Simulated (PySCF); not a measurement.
C3H3BO3, SMILES C=C1OB(O)C1=O. Atoms are numbered in the order given.

```xyz
10

C     -0.6984     2.2477     0.0000
C     -0.3788     0.9585     0.0000
O     -1.2385    -0.1446     0.0000
B     -0.2170    -1.0850     0.0000
O     -0.3787    -2.4073     0.0000
C      0.8801     0.1271     0.0000
O      2.0476     0.3962     0.0000
H      0.1103     2.9800     0.0000
H     -1.7358     2.5872     0.0000
H      0.4503    -2.8964     0.0000
```
Charge 0, spin multiplicity 1.

Coordinates come from a PBE0-D3(BJ)/def2-SVP optimisation. This is a generated structure with no PubChem entry under its InChIKey; it may be hypothetical. Other conformers were not sampled.

Two levels are set side by side: PBE/pcSseg-1 (PySCF) and PBE0/pcSseg-1 (PySCF). GIAO shifts against BF3 (¹¹B), H2O (¹⁷O), TMS (¹H), TMS (¹³C) at the same level; non-relativistic, no solvent, atoms listed together averaged. Differences are taken from unrounded values.

```tsv
quantity	PBE0	PBE	PBE minus PBE0
δ(¹³C) of C1 (ppm)	89.9	85.8	-4.0
δ(¹³C) of C2 (ppm)	176.4	178.1	1.8
δ(¹⁷O) of O3 (ppm)	292.0	313.9	21.9
δ(¹¹B) of B4 (ppm)	20.6	20.7	0.0
δ(¹⁷O) of O5 (ppm)	120.3	131.8	11.5
δ(¹³C) of C6 (ppm)	219.8	218.4	-1.4
δ(¹⁷O) of O7 (ppm)	788.7	775.5	-13.2
δ(¹H) of H10 (ppm)	4.67	4.65	-0.02
```

Rough cost on one machine, each run with all the roots and properties that it gave: PBE0 against PBE within a factor of 2.
